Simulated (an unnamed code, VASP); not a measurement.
## Cross-check of Ta2NCl2 (Ta2NCl2 MXene monolayer) between VASP and the unnamed code

Wanted: the spread between two codes on one cell, functional and k mesh. Of the first pair: The structure shown is the start of the unnamed-code relaxation below; VASP solves that cell, so the two are compared at the walk's first step.

Program: the unnamed code. Level of theory: plane waves, with VASP 6.6.1 beside it; PBE with D3(BJ). Results are calculated unless marked as measured.

**1. The structure**

The cell holds 5 atoms: 2 Cl, 2 Ta and 1 N. Its edges and angles: a = 3.155 Å, b = 3.155 Å, c = 43.159 Å, α = 90.0°, β = 90.0°, γ = 120.0°. Vacuum lies along c.

Coordinates:

```
Cl Ta N
1.0
     3.15458    0.00000    0.00000
    -1.57729    2.73195    0.00000
     0.00000    0.00000   43.15895
Cl Ta N
2 2 1
Cartesian
  0.0000 1.8213 18.5500
  1.5773 0.9106 24.6089
  1.5773 0.9106 20.3348
  0.0000 1.8213 22.8242
  0.0000 0.0000 21.5795
```

**2. The unnamed code: relaxation, PBE with D3(BJ)**

The unnamed code runs on its default PAW (the set named soft_2) files.

The two programs are compared at the cell with which this relaxation starts, whose forces are those of its first step.

input.yaml

```yaml
crystal:
  lattice:
    - [3.15458, 0.0, 0.0]
    - [-1.57729, 2.7319464183, 0.0]
    - [0.0, 0.0, 43.158950228]
  atoms:
    - { symbol: Cl, position: [0.3333333333, 0.6666666667, 0.4298065616] }
    - { symbol: Ta, position: [0.6666666667, 0.3333333333, 0.4711597892], spin: 1.0 }
    - { symbol: "N", position: [0.0, 0.0, 0.5] }
    - { symbol: Ta, position: [0.3333333333, 0.6666666667, 0.5288402108], spin: 1.0 }
    - { symbol: Cl, position: [0.6666666667, 0.3333333333, 0.5701934384] }
  periodic: [true, true, false]
magnetization:
  spin_polarized: true
kpoints:
  mp_grid: { grid: [12, 12, 1] }
hamiltonian:
  xc: pbe
  dispersion: d3bj
scf:
  occupations: { method: fermi_dirac, width: 0.05 }
  convergence: { dr2_threshold: 1.0e-09 }
relax:
  f_tol: 0.004
  max_steps: 90
  cell: {}
output:
  write_potential: true
  write_density: true
  volumetric_format: npy
```

Run with:

```bash
$ dft run input.yaml --threads 2 --pin off --max-ram 3072MiB --backend cpu --events-out ev --progress --plain --runs-dir out
```

Numbers of over 12 decimals in the logs are rounded to 6 here.

The program printed:

```text
Warning: relax.cell: scf.convergence.dr2_threshold = 1e-9 eV is looser than the 1.93881200483e-10 eV advised for a relaxation that steers and ends on the stress (1e-10 eV for each atom of the cell: 5, times the square of relax.cell.stress_2d_tol = 0.05 N/m over 16.1 Å (the atoms' height at the walk's start and 5 Å past either face), 3.114e-2 GPa, over a crystal's default 0.05). What an SCF threshold leaves in a stress goes as its square root, and in the free energy as the threshold itself, and one threshold admits the most on a small cell: [figures from the program's tests cut] Set scf.convergence.dr2_threshold to 1.93881200483e-10 eV or tighter. [rest of the remark cut]
Engine: dft, x86_64-unknown-linux-gnu
Pseudopotentials: kind: paw
Pseudopotential: Cl, paw, valence charge 7, recommended cutoff 420 eV (normal), Cl.paw
Pseudopotential: Ta, paw, valence charge 13, recommended cutoff 420 eV (normal), Ta.paw
Pseudopotential: N, paw, valence charge 5, recommended cutoff 420 eV (normal), N.paw
Functional definition: PBE
  parameter kappa = 0.804
  parameter beta = 0.066725
  exchange = pbe_x(kappa = kappa, mu = beta*pi^2/3)
  correlation = pbe_c(beta = beta)
Crystal: 5 atoms, lattice volume = 371.950 Å³
Basis set: ecut = 420 eV, 7177 PW (Γ), exchange–correlation on 48×48×600 points (8 copies of the dense FFT grid, shifted against one another)
Bands: 29, of which v1, the nominal top of the filled ones, is band 23 counted from 1 (22 counted from 0)
Symmetry: 12 space group operations
Space group: P-3m1 (ITA 164), of the structure as read, at distance tolerance 7.2e-5 Å
Magnetic group: BNS 164.85 (UNI 1315), of the structure as read, at distance tolerance 7.2e-5 Å
k-points: 19 of 144
Non-local potential: Cl, projectors of the file, l = 0: 2, l = 1: 2, l = 2: 2
Non-local potential: Ta, projectors of the file, l = 0: 3, l = 1: 2, l = 2: 2, l = 3: 1
Non-local potential: N, projectors of the file, l = 0: 2, l = 1: 2, l = 2: 1
PAW form: soft (Blöchl's): semilocal exchange-correlation on the pseudo side does not see the compensation charge
PAW one-centre angular grid: Cl, 110 points (default); XC on 64 Gauss nodes
PAW one-centre angular grid: Ta, 590 points (default); XC on 64 Gauss nodes
PAW one-centre angular grid: N, 110 points (default); XC on 64 Gauss nodes
Initial density: superposition of atomic densities (neutral atoms: chi_scale 0, normalization atom)
Starting moments: Σ|m| = 2 μB on 2 of 5 sites
Initial wavefunctions: pseudopotential atomic-orbital guess
Functional: x = pbe(κ = 0.804, μ = 0.219515), c = pbe(β = 0.066725)
SCF iter   1: F=—  HF=-22415.062336 eV  |F-HF|=—  |Δ(HF+E_count)|=         —  Δρ=2.32e-2 (↑2.32e-2 ↓2.03e-2)  dr2=1.30e1  dr2_m=9.75e-2  M=0.970 μB ∫|m|=1.025 μB  β_m=0.30  ethr=3.10e-3  ⟨swp⟩=15.6  Hψ=8760  notcnv=0
Mixer restart at iter 1: flushing history
preconditioner: auto → LDOS  [metal: Δε(μ)=0.012 eV  Ē_g=10.553 eV  σ=0.050 eV  W_gap=0.06  n_scr=26 (ndim 8)  ℏωp=10.4 eV  f_vac=0.775  D(μ)=3.38/eV (n_scr^D=16)]
spin=Collinear: LDOS preconditioning applied to the charge; magnetization (m = ρ↑ − ρ↓) channel mixes plain (no charge-response kernel on spin).
SCF iter   2: F=—  HF=-22414.128221 eV  |F-HF|=—  |Δ(HF+E_count)|=   9.34e-1  Δρ=1.82e-2 (↑1.82e-2 ↓1.61e-2)  dr2=8.13e0  dr2_m=6.15e-2  M=0.848 μB ∫|m|=0.887 μB  β_m=0.65  ethr=3.10e-3  ⟨swp⟩=3.4  Hψ=2026  notcnv=0  defer=30
SCF iter   3: F=—  HF=-22412.701309 eV  |F-HF|=—  |Δ(HF+E_count)|=    1.43e0  Δρ=2.55e-3 (↑2.55e-3 ↓2.29e-3)  dr2=6.93e-2  dr2_m=3.48e-3  M=0.389 μB ∫|m|=0.394 μB  β_m=0.65  ethr=3.10e-3  ⟨swp⟩=5.2  Hψ=3075  notcnv=0  defer=33
SCF iter   4: F=—  HF=-22412.746916 eV  |F-HF|=—  |Δ(HF+E_count)|=         —  Δρ=1.68e-3 (↑1.51e-3 ↓1.68e-3)  dr2=1.12e-2  dr2_m=5.97e-3  M=0.180 μB ∫|m|=0.185 μB  β_m=0.65  ethr=1.54e-4  ⟨swp⟩=4.1  Hψ=2872  notcnv=0  defer=25
SCF iter   5: F=—  HF=-22412.751109 eV  |F-HF|=—  |Δ(HF+E_count)|=   4.19e-3  Δρ=9.49e-4 (↑7.86e-4 ↓9.49e-4)  dr2=2.82e-3  dr2_m=2.19e-3  M=0.115 μB ∫|m|=0.118 μB  β_m=0.83  ethr=2.50e-5  ⟨swp⟩=3.6  Hψ=2500  notcnv=0  defer=25
SCF iter   6: F=—  HF=-22412.753326 eV  |F-HF|=—  |Δ(HF+E_count)|=   2.22e-3  Δρ=2.13e-4 (↑1.74e-4 ↓2.13e-4)  dr2=3.71e-4  dr2_m=8.11e-5  M=0.026 μB ∫|m|=0.027 μB  β_m=0.83  ethr=6.27e-6  ⟨swp⟩=3.2  Hψ=2612  notcnv=0  defer=25
[...]
iter 1 solved again at ethr=9.68e-8 eV; its pass at ethr=3.10e-3 eV (dr2=4.35e-5 eV) is discarded
SCF iter   1: F=—  HF=-22412.890812 eV  |F-HF|=—  |Δ(HF+E_count)|=         —  Δρ=8.90e-7 (↑8.90e-7 ↓8.86e-7)  dr2=2.38e-9  dr2_m=1.89e-11  M=0.000 μB ∫|m|=0.000 μB  β_m=0.65  ethr=9.68e-8  ⟨swp⟩=8.1  Hψ=15434  notcnv=0
eigensolver tolerance schedule: the retry pair's looser diagonalisation over-reported the residual by 18291.40 of it (diagonalisation noise at 1.33 of the residual, at the tolerance the schedule requests for it); recorded, not acted on — ethr = c·dr2/N_el stays at c = 1.0e-1
preconditioner: auto → LDOS  [metal: Δε(μ)=0.078 eV  Ē_g=10.055 eV  σ=0.050 eV  W_gap=0.37  n_scr=24 (ndim 8)  ℏωp=10.7 eV  f_vac=0.769  D(μ)=1.87/eV (n_scr^D=12)]
spin=Collinear: LDOS preconditioning applied to the charge; magnetization (m = ρ↑ − ρ↓) channel mixes plain (no charge-response kernel on spin).
SCF iter   2: F=—  HF=-22412.890778 eV  |F-HF|=—  |Δ(HF+E_count)|=   3.43e-5  Δρ=3.99e-7 (↑3.96e-7 ↓3.99e-7)  dr2=6.54e-10  dr2_m=5.27e-12  M=0.000 μB ∫|m|=0.000 μB  β_m=0.48  ethr=5.29e-12  ⟨swp⟩=7.3  Hψ=5406  notcnv=0
SCF iter   3: F=-22412.890778 eV  HF=-22412.890778 eV  |F-HF|=2.02e-9  |Δ(HF+E_count)|=   8.30e-9  Δρ=2.17e-7 (↑2.17e-7 ↓2.17e-7)  dr2=1.35e-10  dr2_m=2.17e-12  M=0.000 μB ∫|m|=0.000 μB  ethr=1.45e-12  ⟨swp⟩=16.5  Hψ=10038  notcnv=0
the starting moments were not kept: the SCF closed with an absolute magnetisation of 2.9e-6 μB, where they sum to 2 μB in size (2 sites). That is at most 0.1 of that sum. Measured as dr2_m measures the in/out step, that magnetisation stands 6.6e-13 eV from none, at or under the dr2_threshold of 1.0e-9 eV: it is no larger than a step whose dr2_m would equal this threshold.
SCF 8 converged in 3 iterations: F = -22412.890778 eV  dr2 = 1.35e-10
relax step   8: F+E_penalty+E_count = -22412.89077806 eV  Δ(F+E_penalty+E_count) = +7.858e-5 eV  max|allowed force component| = 6.423e-4 eV/Å  Δτ_max = 0.0000 Å  P = +0.004 N/m  Ω = 346.580 Å³  fix = [c, alpha, beta]  reactions: c +0.000 N/m  stress off target by 4.35e-3 N/m on what of the cell is left free  SCF on the basis re-selected at this cell (its energy is not comparable with the rows above)  (3 SCF iters)
basis re-selected at this cell: Δ(F+E_penalty+E_count) = +7.858e-5 eV, ΔP = -0.001 N/m vs the last step (what re-selecting the basis moved, of the pressure what is left beyond the Pulay correction that the steps carried, after the strain that the cell walked since its last selection, with what the two solves' SCF thresholds leave and, on support functions, any second-order correction that the steps lacked; it is no m [...]
WARN: The output density's exchange-correlation potential varies sharply where the density is thin. Do not read a vacuum level from v_tot or v_xc, or from such a field of the output density. On a cell that repeats whose density bears no net charge and no dipole along the vacuum's axis use v_es (v_loc + v_h of the components); under efield.dipole_correction with no amplitude use v_es + v_field, which holds any externa [...]
SCF converged after 3 iterations
Magnetization: 0.0000 μB (22.5000 up, 22.5000 down)
Absolute magnetization: 0.0000 μB (∫|ρ↑−ρ↓|, with the PAW one-centre terms)
Spin contamination: 0.0000 ħ² per cell (⟨S²⟩ above its minimum at these occupations)
Per-site moments (μB) at R_I (Å): [(-1.3971420471452126e-7, 1.051946), (4.454505181929686e-7, 0.915963), (1.465400096510312e-7, 0.915963), (4.4545051820985557e-7, 0.915963), (-1.397142047204884e-7, 1.051946)]
Free energy (F): -22412.890778 eV
Harris-Foulkes:  -22412.890778 eV  (|F-HF|=2.02e-9)
Internal energy: -22412.874846 eV  (E = F + TS)
E sigma→0 (E₀):  -22412.882812 eV
Entropy (-TS):   -0.015932 eV (-3.186 meV/atom)
Fermi energy:    -3.585509 eV
--- Per-component energies (eV) ---
  E_band       = -1095.469867
  E_kinetic    = 1193.912552
  E_local      = -192190.837197  (includes V_loc(G=0)·N_el)
  E_nonlocal   = 131.827812
  E_hartree    = 95370.774599
  E_xc         = -713.931507
  E_vxc        = -732.415890  (∫ρ·V_xc dr)
  E_paw        = -18239.494042  (= ΣΔE_a)
  E_vpaw       = -239.506776  (= ΣTr[D̂ρ^β])
  E_aug_tail   = 0.000568  (compensation charges beyond the density's cutoff)
  E_ewald      = 92036.558338
  E_disp       = -1.685967  (pairwise vdW)
  E_smearing   = -0.015932  (= −TS)
  E_closure    = -0.000000  (closes the sum)
  Σ components = -22412.890778   (vs F -22412.890778, Δ=0.00e0)
--- Forces (eV/Å), atoms counted from 1 ---
  atom   1  Cl     0.00000000    -0.00000000    -0.00064231
  atom   2  Ta    -0.00000000    -0.00000000    -0.00006985
  atom   3  N      0.00000000     0.00000000     0.00000000
  atom   4  Ta     0.00000000     0.00000000     0.00006985
  atom   5  Cl    -0.00000000     0.00000000     0.00064231
  max |Σ_I F_I| component: 9.25e-18 eV/Å
--- 2D stress c σ (N/m, compression-positive) ---
        0.004351       0.000000      -0.000000
        0.000000       0.004351      -0.000000
       -0.000000      -0.000000       0.000000
  P = ½ c Tr σ = 0.0044 N/m
--- Band table (eV; the first three rows and the last of 38) ---
  k-point 0 ↑: bands = [... 19 lower, -6.8878, -6.5354, -4.3457, -4.3457, -3.7260, -2.8126, -2.8126, -2.3593, ... 2 higher]
  k-point 1 ↑: bands = [... 19 lower, -7.0585, -6.3598, -4.7367, -4.1626, -3.5350, -3.0542, -2.7219, -2.2113, ... 2 higher]
  k-point 2 ↑: bands = [... 19 lower, -7.3958, -6.1830, -5.1735, -3.6297, -3.5207, -3.4260, -2.4826, -1.8384, ... 2 higher]
  k-point 18 ↓: bands = [... 19 lower, -9.8682, -4.4096, -3.6129, -3.6129, -3.4764, -1.5142, -1.5142, -0.2310, ... 2 higher]
  the weakly bound empty levels are not read free of the cell's end (no_gap_told)
--- Relaxed structure (6 steps of the walk, 6 accepted, 2 SCFs on fresh bases) ---
  F+E_penalty+E_count = -22412.89077806 eV   max|allowed force component| = 6.423e-4 eV/Å   (the final SCF, on the basis selected at the relaxed cell)
  cell:  # Å, volume = 346.5798 Å³
    - [3.045095, 0.0, 0]
    - [-1.522548, 2.637130, 0]
    - [0, 0, 43.158950228]
  atoms:
    - { symbol: Cl, position: [0.333333, 0.666667, 0.425770] }
    - { symbol: Ta, position: [0.666667, 0.333333, 0.468572] }
    - { symbol: N, position: [0, 0, 0.5] }
    - { symbol: Ta, position: [0.333333, 0.666667, 0.531428] }
    - { symbol: Cl, position: [0.666667, 0.333333, 0.574230] }
```

The job ended after 94 s (2 threads of Intel Xeon Platinum 8488C (Sapphire Rapids), shared host; peak memory 0.89 GiB).

In the SCF lines HF is the Harris–Foulkes energy and dr2 the Hartree energy of the density residual, in eV; the loop may stop once dr2 is under the threshold and the program's other checks hold. Hψ counts applications of the Hamiltonian.

[end of part 1 of 2]

[Lines on the potential files, build, host, timing and source positions are cut from VASP's logs without a mark.]

[Logs are printed without paths, hosts, clocks, repeated set-up lines and the standing remarks that a program may print on its own settings, such as how far it seeks lower states.]

[Hosts, paths, dates, database ids (printed as entryN), source tags and the programs' standing remarks are cut or masked in the printed files.]

[VASP runs that did not converge can be left out without a line of their own.]
